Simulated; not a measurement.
Potential energy curve for GaMg (anion, charge -1), lowest triplet found (which spin is the ground state isn't settled by this scan).

Methods: ROMP2 = MP2 on ROHF/aug-cc-pVDZ, cores with 3d frozen; ROCCSD = CCSD on ROHF/aug-cc-pVDZ, cores with 3d frozen; ROCCSD(T) = CCSD(T) on ROHF/aug-cc-pVDZ, cores with 3d frozen; UHF/aug-cc-pVDZ; UMP2 = unnamed code with MP2 on UHF/aug-cc-pVDZ, cores with 3d frozen; UCCSD = CCSD on UHF/aug-cc-pVDZ, cores with 3d frozen run with an electronic-structure code; UCCSD(T) = CCSD(T) on UHF/aug-cc-pVDZ, cores with 3d frozen; MRCISD+Q = unnamed code with FIC MRCISD+Q on CASSCF(6,8)/aug-cc-pVDZ, cores with 3d frozen; ROCCSDT = CCSDT on ROHF/aug-cc-pVDZ, cores with 3d frozen; UCCSDT = unnamed code with CCSDT on UHF/aug-cc-pVDZ, cores with 3d frozen; UCCSDT(Q) = CCSDT(Q) on UHF/aug-cc-pVDZ, cores with 3d frozen; UKS-B3LYP = unrestricted B3LYP/aug-cc-pVDZ; UKS-PBE = unrestricted PBE/aug-cc-pVDZ run with an electronic-structure code; FCI = full CI/aug-cc-pVDZ, cores with 3d frozen.

All curves are set to zero at 2.82 Å and compared with full CI in the same basis at 2.82, 2.95, 3.11, 3.30 Å.

### Question
Order the methods by the spread of their error (largest minus smallest) over these points.

### Answer
UKS-PBE has the smallest spread and UHF the largest. In order (mEh): UKS-PBE 1.22, UCCSDT 2.04, UCCSD(T) 2.05, UCCSDT(Q) 2.19, MRCISD+Q 2.35, UKS-B3LYP 2.45, UCCSD 3.64, UMP2 3.94, ROCCSDT 4.33, ROCCSD(T) 4.38, ROMP2 4.39, ROCCSD 4.86, UHF 6.00.

Errors against full CI at some of the points (mEh):

```json
[
 {"method": "UKS-PBE", "3.30 Å": "1.2"},
 {"method": "UCCSDT", "3.30 Å": "-0.3"},
 {"method": "UCCSD(T)", "3.30 Å": "-1.2"},
 {"method": "UCCSDT(Q)", "3.30 Å": "0.1"},
 {"method": "MRCISD+Q", "3.30 Å": "0.3"},
 {"method": "UKS-B3LYP", "3.30 Å": "-2.4"},
 {"method": "UCCSD", "3.30 Å": "-3.6"},
 {"method": "UMP2", "3.30 Å": "-3.9"},
 {"method": "ROCCSDT", "3.30 Å": "-0.2"},
 {"method": "ROCCSD(T)", "3.30 Å": "-0.5"},
 {"method": "ROMP2", "3.30 Å": "-2.4"},
 {"method": "ROCCSD", "3.30 Å": "-3.2"},
 {"method": "UHF", "3.30 Å": "-6.0"}
]
```

The scan ran from 1.91 to 9.00 Å; beyond the distances shown full CI changes its symmetry label. The T1 diagnostic of CCSD on the restricted reference of ROMP2, ROCCSD, ROCCSD(T), ROCCSDT exceeds 0.045 at 1.91 to 2.95 Å. Where the anion isn't bound against loss of the electron, the finite basis alone holds it. The unrestricted determinant behind UHF, UMP2, UCCSD, UCCSD(T), UCCSDT, UCCSDT(Q) is spin-contaminated at 1.91 to 3.11 Å (<S²> up to 2.7, against 2.00 for a pure triplet). The natural occupations jump between 2.95 and 3.11 Å in the active space behind MRCISD+Q.
